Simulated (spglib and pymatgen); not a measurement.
The cell below is in an arbitrary setting: basis, origin, orientation and order of atoms are not standard.

```xyz
15
Lattice="9.4258 -3.1419 -10.0568 6.2838 0.0000 0.0000 6.2838 -6.2838 0.0000" Properties=species:S:1:pos:R:3 pbc="T T T"
Cu    13.4972    -5.4514    -6.6842
Cu    10.3553    -5.4514    -6.6842
Cu     7.2134    -2.3095    -6.6842
La    11.9276    -3.8818    -9.1111
La    15.0668    -7.0210    -9.1111
La     8.7830    -3.8818    -4.2573
La    11.9276    -7.0210    -4.2573
Sb     7.2134    -5.4514    -1.6579
Sb    15.0844    -7.0386    -5.3173
Sb     4.0715    -2.3095    -1.6538
Sb    18.1939    -7.0386    -8.0511
Sb    10.3553    -5.4514    -1.6558
Sb    11.9100    -3.8642    -5.3173
Sb    15.0844    -3.8642    -8.0511
Sb     7.2134    -2.3095    -1.6558
```

Q: What is the symmetry of this crystal? Give space group, standard cell and sites.

A: Tetragonal, point group -42m, Pearson symbol tI30; the primitive cell holds 15 atoms. Sites, in one of the equivalent choices of origin:

Space group I-42m (No. 121); a = 6.2838 Å, b = 6.2838 Å, c = 20.1135 Å, α = 90.00°, β = 90.00°, γ = 90.00°

```csv
atom,site,symmetry,x,y,z
La,8i,..m,0.2502,0.2502,0.1207
Cu,2b,-42m,0.0000,0.0000,0.5000
Cu,4c,222.,0.0000,0.5000,0.0000
Sb,8i,..m,0.2526,0.2526,0.4320
Sb,4e,2.mm,0.0000,0.0000,0.2501
Sb,4d,-4..,0.0000,0.5000,0.2500
```

Structure: Materials Project mp-1223074, relaxed with DFT. Analysis: spglib and pymatgen, 0.01 Å.
